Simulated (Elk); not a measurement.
Input and output of a self-consistent single point for BN (R3m, 2 atoms in the cell) (Elk).

Computed with PBE, all-electron FP-LAPW, Elk's shipped species files, default APW+lo basis (Elk 10.2.4).

The change in words: lattice scaled by 0.98; rgkmax: 7 → 9.26. Reference geometry:
```yaml
crystal:
  lattice:
    - [0.00000, 1.79846, 1.79846]
    - [1.79846, 0.00000, 1.79846]
    - [1.79846, 1.79846, 0.00000]
  atoms:
    - { symbol: B, position: [0.00803, 0.00803, 0.00803] }
    - { symbol: N, position: [0.25000, 0.25000, 0.25000] }
```

Reference input (self-consistent single point, DFT, PBE, all-electron FP-LAPW, Elk's shipped species files, default APW+lo basis): xctype = 20; rgkmax = 7; stype = 3; swidth = 0.000734986 Ha; ngridk = 4 4 4. This run's input differs from it in these lines:

```diff
@@ -7,3 +7,3 @@
 rgkmax
-  7.0
+  9.26
 
@@ -16,5 +16,5 @@
 avec
-    0.0000000000    3.3986006255    3.3986006255
-    3.3986006255    0.0000000000    3.3986006255
-    3.3986006255    3.3986006255    0.0000000000
+    0.0000000000    3.3306290666    3.3306290666
+    3.3306290666    0.0000000000    3.3306290666
+    3.3306290666    3.3306290666    0.0000000000
```

Log, with long lists cut:

```
│ Self-consistent loop started │
│ Loop number : 1 │
 total energy                :     -82.2032636475
│ Loop number : 2 │
 total energy                :     -82.1670096729
RMS change in Kohn-Sham potential (target) :    5.876820544     (  0.1000000000E-05)
Absolute change in total energy (target)   :   0.3625397464E-01 (  0.1000000000E-03)
│ Loop number : 3 │
 total energy                :     -81.5476632488
RMS change in Kohn-Sham potential (target) :    4.499156760     (  0.1000000000E-05)
Absolute change in total energy (target)   :   0.6284099177     (  0.1000000000E-03)
│ Loop number : 4 │
   [... lines left out ...]
Absolute change in total energy (target)   :    506.9637168     (  0.1000000000E-03)
│ Loop number : 198 │
 total energy                :     -67.4748340940
RMS change in Kohn-Sham potential (target) :    2.761892841     (  0.1000000000E-05)
Absolute change in total energy (target)   :    127.7183091     (  0.1000000000E-03)
│ Loop number : 199 │
 total energy                :     -64.3805235190
RMS change in Kohn-Sham potential (target) :    1.173643267     (  0.1000000000E-05)
Absolute change in total energy (target)   :    28.83526671     (  0.1000000000E-03)
│ Loop number : 200 │
Reached self-consistent loops maximum

Energies :
 Fermi                       :      3.18594118277
 total energy                :     -67.4694479502

Density of states at Fermi energy :    38.48835688
 (states/Hartree/unit cell)

Estimated indirect band gap :   0.3337931957E-01
 from k-point      3 to k-point      2
Estimated direct band gap   :   0.1661956342
 at k-point     20

Charges :
 core                        :    4.000000000
 valence                     :    8.000000000
 interstitial                :    3.759413854
 muffin-tins (core leakage)
  species :    1 (B)
   atom    1                 :    3.060163990     (  0.1277979293E-02)
  species :    2 (N)
   atom    1                 :    5.180422155     (  0.1542810896E-04)
 total in muffin-tins        :    8.240586146
 total calculated charge     :    11.98306565
 total charge                :    12.00000000
 error                       :   0.1693434725E-01

│ Self-consistent loop stopped │
```

The run ended unconverged after 200 iterations. 

The starting cell has typed, rounded lattice constants, without a prior relaxation at this level. Its lattice was rescaled by up to half a per cent. One atom was moved a little off its site on purpose. For this run, on top of that: lattice scaled by 0.98. Values depend on the basis (sphere radii, cutoffs, local orbitals), which need not be converged.

Cost on one core of a shared machine: roughly 5 min.
